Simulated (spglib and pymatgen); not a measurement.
Space group P6₃/mmc (No. 194); a = b = 5.3767 Å, c = 8.4684 Å, α = β = 90.00°, γ = 120.00°

| atom | site | symmetry | x | y | z |
|---|---|---|---|---|---|
| Lu | 4f | 3m. | 0.3333 | 0.6667 | 0.0574 |
| Al | 6h | mm2 | 0.3269 | 0.1634 | 0.2500 |
| Co | 2a | -3m. | 0.0000 | 0.0000 | 0.0000 |

All Al atoms are moved by 0.15 Å along [111], the rest is kept.

Which space group has the crystal after this change?

Monoclinic, point group m (order 2, from 24), Pearson symbol mS24. (No energy is implied.) Sites in one of the equivalent settings:

Space group Cc (No. 9); a = 5.3767 Å, b = 9.3128 Å, c = 8.4684 Å, α = 90.00°, β = 90.00°, γ = 90.00°

```csv
atom,site,symmetry,x,y,z
Lu,4a,1,0.0000,0.6667,0.4426
Lu,4a,1,0.0000,0.6667,0.0574
Al,4a,1,0.2698,0.4183,0.2650
Al,4a,1,0.2601,0.0817,0.7650
Al,4a,1,0.0150,0.1634,0.2650
Co,4a,1,0.0000,0.0000,0.0000
```

Structure: Materials Project mp-16490, relaxed with DFT. Analysis: spglib and pymatgen, 0.01 Å.
